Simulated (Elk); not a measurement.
# Polar Kerr effect of Ni2H, part 2 of 2

Wanted: σ_xx, σ_xy and the Kerr angle of Ni2H with spin–orbit coupling.

Elk 11.2.3 (patched build); PBE; all-electron APW+lo, Dirac cores, scalar-relativistic bands with second-variational spin-orbit coupling.

So far. Step 2 (Ground state with spin–orbit coupling): After 38 cycles the largest moment stands at 0.234 μB.

**4. Optics with a broadening of 0.30 eV**

The broadening stands for the lifetime of the excited states; it lowers and widens the peaks.

Input file elk.in:

```
tasks
  121
  122

xctype
  20

rgkmax
  7.0

nempty
  14

swidth
  0.011

reducebf
  0.5

epsengy
  1e-05

maxscl
  100

lmaxi
  3

spinpol
  .true.

spinorb
  .true.

cmagz
  .true.

intraband
  .false.

sppath
  './'

avec
  4.99454614739 0.00000000000 0.00000000000
  -2.49727307369 4.32540384401 0.00000000000
  0.00000000000 0.00000000000 8.14094014489

atoms
  2
  'Ni.in'
  2
  0.3333333333 0.6666666667 0.2330000000   0.000000 0.000000 -0.000030
  0.6666666667 0.3333333333 0.7670000000   0.000000 0.000000 -0.000030
  'H.in'
  1
  0.0000000000 0.0000000000 0.0000000000   0.000000 0.000000 0.000000

ngridk
  17 17 9

wplot
  240 100 0
  0.00000 0.30000

optcomp
  1 1
  1 2
  3 3
```

Started as:

```bash
$ OMP_NUM_THREADS=4 elk
```

The program printed:

```text
┌─────────────────────────────────┐
│ Elk code version 11.2.3 started │
└─────────────────────────────────┘

Info(readinput): the functional depends on the density's gradient
 muffin-tin radial points multiplied by    2.00000
 (not where nrmtscf is given)

┌────────────────────┐
│ Current task : 121 │
└────────────────────┘

Info(checkmt): changed muffin-tin radius of species 1 (Ni) from   2.4000 to   2.1483
Info(checkmt): changed muffin-tin radius of species 2 (H) from   1.4000 to   1.2532

Info(dielectric):
 dielectric tensor written to EPSILON_ij.OUT
 optical conductivity written to SIGMA_ij.OUT
 for components
  i = 1, j = 1
  i = 1, j = 2
  i = 3, j = 3

┌────────────────────┐
│ Current task : 122 │
└────────────────────┘

Warning(chksvso): spin-orbit splittings by the second variation are low [figures from our tests cut]: local-orbitals by j (lorbdm 7 and 8, zora) mend levels alone

Info(dielectric):
 dielectric tensor written to EPSILON_ij.OUT
 optical conductivity written to SIGMA_ij.OUT
 for components
  i = 1, j = 1
  i = 1, j = 2

Info(moke):
 complex Kerr angle in degrees written to KERR.OUT

┌──────────────────┐
│ Elk code stopped │
└──────────────────┘
```

Elapsed: 88 s, on 4 threads of Arm Neoverse V1, shared host; peak memory 0.05 GiB; 5.9 min of CPU time.

Intraband term left out, so in a metal the low energies lack the Drude part. Table of polar Kerr angle by photon energy; values in degrees:

```
photon energy (eV)  rotation  ellipticity
              0.00         0            0
              0.25    -0.172      -0.0156
              0.50    -0.101      -0.0703
              0.75   -0.0748      -0.0206
              1.00    -0.123     -0.00458
              1.25    -0.169      -0.0639
              1.50    -0.132       -0.156
              1.75   -0.0303       -0.178
              2.00    0.0334       -0.124
              2.25    0.0397      -0.0650
              2.50    0.0183      -0.0496
              2.75    0.0318      -0.0541
              3.00    0.0589     -0.00996
              3.25   -7.4e-5       0.0314
              3.50    0.0102      -0.0165
              3.75   0.00455       0.0463
              4.00   -0.0493       0.0350
              4.25   -0.0567      -3.7e-4
              4.50   -0.0487      -0.0117
              4.75   -0.0525      -0.0208
              5.00   -0.0356      -0.0363
              5.25   -0.0299      -0.0336
              5.50   -0.0145      -0.0352
              5.75  -0.00121      -0.0304
              6.00  -0.00838     -0.00269
              6.25  -0.00569      -0.0215
              6.50   0.00586       0.0137
              6.75   -0.0259       0.0216
              7.00   -0.0323       0.0106
              7.25   -0.0412       0.0243
              7.50   -0.0718       0.0101
              7.75   -0.0883      -0.0307
              8.00   -0.0516      -0.0654
```

Intraband term left out, so in a metal the low energies lack the Drude part. Optical conductivity against photon energy:

```
photon energy (eV)  Re sigma xx (S/cm)  Im sigma xx (S/cm)  Re sigma xy (S/cm)  Im sigma xy (S/cm)  Re sigma zz (S/cm)  Im sigma zz (S/cm)
              0.00                3759                   0                 160                   0                4413                   0
              0.25                3823               -15.1                79.8                93.5                4528                7.39
              0.50                3835                31.7                10.9                61.4                4707                 224
              0.75                3819                49.7                15.5                27.8                4800                 685
              1.00                3858                8.26                30.8                32.2                4442                1105
              1.25                3991                23.0                25.8                55.5                4123                1169
              1.50                4162                 146               -7.67                67.0                3935                1275
              1.75                4212                 458               -38.5                41.2                3623                1384
              2.00                4060                 699               -34.3                10.6                3306                1346
              2.25                3873                 835               -18.9              -0.811                3037                1195
              2.50                3662                 905               -11.5                1.30                2915                1031
              2.75                3452                 939               -12.0               -1.13                2789                 966
              3.00                3179                 878               -5.56               -7.96                2557                 818
              3.25                2982                 669                3.80               -2.20                2450                 538
              3.50                2902                 396               -2.45               0.267                2392                 313
              3.75                2989                 133                3.69               -4.66                2346               -21.4
              4.00                3190               -41.7                8.24               0.537                2519                -405
              4.25                3468               -25.2                6.52                5.48                2864                -685
              4.50                3603                 176                4.10                6.54                3393                -742
              4.75                3512                 392                2.66                7.73                3807                -320
              5.00                3241                 416              -0.628                6.34                3642                 130
              5.25                3068                 113                   0                5.08                3288                 147
              5.50                3272                -188              -0.921                4.57                3173                -125
              5.75                3533                -192               -2.17                3.47                3289                -346
              6.00                3674                -125               0.724               0.987                3498                -430
              6.25                3710               -68.2               -1.16                2.84                3622                -438
              6.50                3806               -90.9               0.484               -2.04                3769                -513
              6.75                3883               -1.16                4.79              -0.129                3997                -513
              7.00                3830                2.46                4.37                1.59                4205                -460
              7.25                3885                -179                6.61               0.404                4361                -370
              7.50                4184                -306                10.1                4.52                4577                -281
              7.75                4558                -196                9.29                12.8                4733                -154
              8.00                4795                 121              -0.650                14.8                4929               -39.0
```

**5. Optics with a broadening of 0.20 eV**

The broadening stands for the lifetime of the excited states; it lowers and widens the peaks.

elk.in, as its differences from that of step 4:

```diff
@@ -14,3 +14,3 @@
 swidth
-  0.011
+  0.0075
```

Started as:

```bash
$ OMP_NUM_THREADS=4 elk
```

The program printed:

```text
┌─────────────────────────────────┐
│ Elk code version 11.2.3 started │
└─────────────────────────────────┘

Info(readinput): the functional depends on the density's gradient
 muffin-tin radial points multiplied by    2.00000
 (not where nrmtscf is given)

┌────────────────────┐
│ Current task : 121 │
└────────────────────┘

Info(checkmt): changed muffin-tin radius of species 1 (Ni) from   2.4000 to   2.1483
Info(checkmt): changed muffin-tin radius of species 2 (H) from   1.4000 to   1.2532

Info(dielectric):
 dielectric tensor written to EPSILON_ij.OUT
 optical conductivity written to SIGMA_ij.OUT
 for components
  i = 1, j = 1
  i = 1, j = 2
  i = 3, j = 3

┌────────────────────┐
│ Current task : 122 │
└────────────────────┘

Warning(chksvso): spin-orbit splittings by the second variation are low [figures from our tests cut]: local-orbitals by j (lorbdm 7 and 8, zora) mend levels alone

Info(dielectric):
 dielectric tensor written to EPSILON_ij.OUT
 optical conductivity written to SIGMA_ij.OUT
 for components
  i = 1, j = 1
  i = 1, j = 2

Info(moke):
 complex Kerr angle in degrees written to KERR.OUT

┌──────────────────┐
│ Elk code stopped │
└──────────────────┘
```

Elapsed: 88 s, on 4 threads; peak memory 0.05 GiB.

Intraband term left out, so in a metal the low energies lack the Drude part. The polar Kerr angle by photon energy; values in degrees:

```csv
photon energy (eV),rotation,ellipticity
0.0,0,0
0.2,-0.233,-0.0315
0.4,-0.136,-0.132
0.6,-0.0403,-0.0751
0.8,-0.0631,0.00399
1.0,-0.129,0.0191
1.2,-0.199,-0.0410
1.4,-0.204,-0.150
1.6,-0.0996,-0.222
1.8,0.0225,-0.208
2.0,0.0640,-0.137
2.2,0.0705,-0.0670
2.4,0.0245,-0.0386
2.6,0.00947,-0.0560
2.8,0.0466,-0.0688
3.0,0.0988,-0.00934
3.2,0.0189,0.0856
3.4,-0.0658,-0.0353
3.6,0.0846,0.00725
3.8,-0.0125,0.0819
4.0,-0.0679,0.0510
4.2,-0.0709,-0.00302
4.4,-0.0552,-0.0138
4.6,-0.0479,-0.00982
4.8,-0.0671,-0.0289
5.0,-0.0299,-0.0485
5.2,-0.0341,-0.0269
5.4,-0.0191,-0.0499
5.6,-0.0125,-0.0306
5.8,0.0230,-0.0404
6.0,-0.0115,0.0216
6.2,-0.0248,-0.0393
6.4,0.0400,-0.00645
6.6,-0.00416,0.0396
6.8,-0.0416,0.0234
7.0,-0.0355,0.00795
7.2,-0.0180,0.0340
7.4,-0.0752,0.0267
7.6,-0.0958,0.0150
7.8,-0.109,-0.0574
8.0,-0.0565,-0.0900
```

**6. The strongest peak**

The largest local extreme of the rotation above 1.5 eV, for majority spin along +z:

```
broadening (eV)  energy (eV)  rotation (°)  ellipticity (°)  rotation at 1.96 eV (°)
           0.30         7.72        -0.089           -0.024                    0.027
           0.20         7.72        -0.120           -0.024                    0.056
```

**7. Outcome**

| Quantity | Value |
| --- | --- |
| net spin moment | 0.438 μB a cell |
| strongest peak above 1.5 eV | -0.089° at 7.7 eV |
| rotation at 1.96 eV | 0.027° |

**Reading.** Above 1.5 eV the rotation peaks at 7.72 eV, with -0.089° for majority spin along +z at a broadening of 0.30 eV. The run's majority spin points along +z; the magnetisation points the other way, and the angle changes sign with it. The intraband (Drude) term is left out, which matters in a metal: most under about 1.5 eV, and higher wherever the diagonal response is small. Between 0.3 and 1.5 eV the same spectrum reaches a larger -0.17° at 1.3 eV, where it is less sure. These are independent-particle spectra on a 17×17×9 mesh, not shown converged.

[Logs and program files are shortened in this print: banners, set-up blocks, solver, clock and traceback lines can be left out without a mark of their own.]

[Logs are printed without paths, hosts, clocks, repeated set-up lines and the standing remarks that a program may print on its own settings, such as how far it seeks lower states.]

[Hosts, paths, dates, database ids (printed as entryN), source tags and the programs' standing remarks are cut or masked in the printed files.]

[Where a cell is said to come from a database of computed structures, the database is the Materials Project.]
